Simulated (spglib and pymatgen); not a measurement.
Rb$_{2}$WSe$_{4}$: one structure

The cell below is in an arbitrary setting: basis, origin, orientation and order of atoms are not standard.

```xyz
28
Lattice="1.2977 1.5964 -16.3650 -7.6023 7.4764 10.4268 6.0030 -2.1121 16.8936" Properties=species:S:1:pos:R:3 pbc="T T T"
Rb     1.3123     1.8746    -5.0625
Rb    -3.0116     5.4468     7.2096
Rb     0.0831     5.1919    15.1499
Rb    -2.6700     4.0563     1.1349
Rb    -3.3871     4.8340    11.7977
Rb     0.5952     2.6523     5.6003
Rb     3.8451    -0.5954     8.4789
Rb     0.9368     1.2618    -0.4744
Se    -0.9677     5.6120     4.0847
Se     0.6440     5.7062     7.9052
Se     4.1883     1.8412     6.1157
Se     1.0376     4.3518     1.1482
Se    -1.5323     2.8688     9.2060
Se     2.1930     2.6057     9.4758
Se     1.5275     1.0886    -8.8010
Se     0.1906     2.6931   -13.7145
Se     4.5819     0.4868    -0.6414
Se     1.7352     1.9909    14.1531
Se    -0.5425     3.8398    -2.4708
Se    -3.6023     5.6200    15.5363
Se     0.3244     5.0400    11.6701
Se     3.6038    -0.4434    11.9587
Se    -4.5431     5.8646     3.8258
Se     2.4683     0.8441     2.9094
W      4.2104     0.3402     4.3461
W      0.4090     4.0765     9.5607
W      3.5192     0.5201    14.0681
W     -0.2822     4.2564    19.2827
```

Task: Reduce this cell to its standard setting and name the space group.

Result: Orthorhombic, point group mmm, Pearson symbol oP28; the primitive cell holds 28 atoms. Sites, in one of the equivalent choices of origin:

Space group Pnma (No. 62); a = 10.173 Å, b = 7.338 Å, c = 12.983 Å, α = β = γ = 90.00°

| atom | site | symmetry | x | y | z |
|---|---|---|---|---|---|
| Rb | 4c | .m. | 0.4532 | 0.2500 | 0.1604 |
| Rb | 4c | .m. | 0.1591 | 0.2500 | 0.8868 |
| W | 4c | .m. | 0.2499 | 0.7500 | 0.0703 |
| Se | 8d | 1 | 0.1499 | 0.0051 | 0.1397 |
| Se | 4c | .m. | 0.0265 | 0.2500 | 0.6110 |
| Se | 4c | .m. | 0.2815 | 0.2500 | 0.3932 |

Structure: Materials Project mp-1192856, relaxed with DFT. Worked out with spglib and pymatgen to 0.01 Å.
